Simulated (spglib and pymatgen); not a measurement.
Total pair distribution g(r) of the ideal crystal, all pairs weighted alike, broadened by a Gaussian of σ = 0.08 Å:

```
r (Å) | g(r)
      1.4 |  0.00
      1.5 |  0.01
      1.6 | ## 0.27
      1.7 | ################# 2.12
      1.8 | ############################## 3.63
      1.9 | ########### 1.36
      2.0 | # 0.11
      2.1 |  0.00
      2.2 |  0.00
      2.3 | # 0.16
      2.4 | ########### 1.39
      2.5 | ########################## 3.10
      2.6 | ################# 2.11
      2.7 | ####### 0.79
      2.8 | #### 0.44
      2.9 | ### 0.42
      3.0 | ### 0.31
      3.1 | ##### 0.59
      3.2 | ############## 1.72
      3.3 | ################# 2.06
      3.4 | ########## 1.23
      3.5 | ####### 0.83
      3.6 | ###### 0.68
      3.7 | #### 0.52
      3.8 | #### 0.48
      3.9 | ### 0.37
      4.0 | #### 0.51
      4.1 | ######### 1.03
      4.2 | ######### 1.13
      4.3 | ######## 1.01
      4.4 | ######### 1.10
      4.5 | ########## 1.19
      4.6 | ########## 1.20
      4.7 | ####### 0.90
      4.8 | ####### 0.84
      4.9 | ####### 0.88
      5.0 | ####### 0.81
      5.1 | ###### 0.71
      5.2 | ##### 0.60
      5.3 | ####### 0.80
      5.4 | ########## 1.21
      5.5 | ############ 1.43
      5.6 | ############# 1.59
      5.7 | ############# 1.57
      5.8 | ########## 1.23
      5.9 | ######## 0.96
      6.0 | ####### 0.86
```

Problem. To which candidate does the pair distribution belong?
A. CsS2(O3F)2, C2/c (No. 15), a = 13.8985 Å, b = 7.9086 Å, c = 9.9102 Å, α = γ = 90.00°, β = 129.12°
B. Cs2As2OF10, P2₁/m (No. 11), a = 5.7052 Å, b = 10.9270 Å, c = 9.3913 Å, α = γ = 90.00°, β = 105.29°
C. Cs2Sb2OF10, P2/c (No. 13), a = 7.5968 Å, b = 5.4652 Å, c = 14.2733 Å, α = γ = 90.00°, β = 100.60°

Solution. B, Cs2As2OF10, P2₁/m (No. 11), a = 5.7052 Å, b = 10.9270 Å, c = 9.3913 Å, α = γ = 90.00°, β = 105.29°

Other candidates: CsS2(O3F)2, DFT-relaxed, Materials Project mp-1191332; Cs2Sb2OF10, DFT-relaxed, Materials Project mp-572332.

Structure: Materials Project mp-557115, relaxed with DFT. Analysis: spglib and pymatgen, 0.01 Å.
